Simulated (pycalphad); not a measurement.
Computed with pycalphad from the COST 507 light-alloy database (1999), at 1 atm. No gas phase is included, though pure Ti would boil below 3352 °C. These are 1990s assessments: newer ones move some temperatures and phases. Amounts are mole fractions of atoms.

Question: Give the equilibrium state of W-1.23Ti (at.%) at 3352 °C.

Answer: 
```
T = 3625.00 K, P = 101325 Pa, N = 1 mol of atoms
G = -277291 J/mol, H = 113368 J/mol, S = 107.77 J/(mol K)  (SER reference)
chemical potentials (J/mol): W -276066, Ti -375666
phase             fraction       x(W)      x(Ti)
BCC_A2              0.9969     0.9878     0.0122
LIQUID              0.0031     0.9534     0.0466
```

BCC_A2 is bcc.
